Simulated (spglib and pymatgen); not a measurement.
Space group F-43m (No. 216); a = 8.689 Å, b = 8.689 Å, c = 8.689 Å, α = 90.00°, β = 90.00°, γ = 90.00°

```csv
atom,site,symmetry,x,y,z
K,4c,-43m,0.2500,0.2500,0.2500
Ba,4d,-43m,0.7500,0.7500,0.7500
La,4a,-43m,0.0000,0.0000,0.0000
W,4b,-43m,0.5000,0.5000,0.5000
O,24f,2.mm,0.0000,0.0000,0.2745
```

### Question
Treat the ions as point charges K +1, Ba +2, La +3, W +6, O -2: what are the Madelung potentials and the lattice sum per formula unit?

### Answer
Ewald energy -389.85 eV per KBaLaWO6 (-37615 kJ/mol). Potentials: K (4c) -11.48 V, Ba (4d) -17.27 V, La (4a) -30.41 V, W (4b) -60.03 V, O (24f) 23.52 V (zero of potential: the cell average). This is the point-charge term alone, without repulsion, polarisation or covalency.

Structure: Materials Project mp-1519457, relaxed with DFT. (spglib and pymatgen; tolerance 0.01 Å.)
